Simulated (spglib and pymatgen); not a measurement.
Simulated powder pattern, Cu Kα1, λ = 1.54056 Å (kinematic, ideal powder, no thermal factors, no anomalous dispersion; the 14 strongest lines at most, above 1 %, up to 2θ = 90°):

```
2θ (°)  I/Imax (%)
------  ----------
21.96           33
25.33           50
26.14          100
27.80           57
27.94           72
29.85           37
31.91           66
32.34           46
32.81           36
35.00           49
39.16           44
39.49           72
40.35           45
53.78           28
```

Question: To which candidate does the pattern belong?
A. Ba2CdTe3, Pnma (No. 62), a = 10.0111 Å, b = 4.8193 Å, c = 19.3817 Å, α = β = γ = 90.00°
B. Ba(AgTe)2, Pnma (No. 62), a = 11.0010 Å, b = 4.6449 Å, c = 11.9345 Å, α = β = γ = 90.00°
C. Ba(SmTe2)2, Pnma (No. 62), a = 13.9131 Å, b = 4.5598 Å, c = 16.5298 Å, α = β = γ = 90.00°
D. Ba(LuTe2)2, Pnma (No. 62), a = 13.6725 Å, b = 4.4160 Å, c = 16.0323 Å, α = β = γ = 90.00°

Answer: C, Ba(SmTe2)2, Pnma (No. 62), a = 13.9131 Å, b = 4.5598 Å, c = 16.5298 Å, α = β = γ = 90.00°

Other candidates: Ba(AgTe)2, DFT-relaxed, Materials Project mp-18501; Ba2CdTe3, DFT-relaxed, Materials Project mp-16904; Ba(LuTe2)2, DFT-relaxed, Materials Project mp-1192634.

The structure is the DFT-relaxed one (GGA, GGA+U or r2SCAN) of Materials Project entry mp-17786. (spglib and pymatgen; tolerance 0.01 Å.)
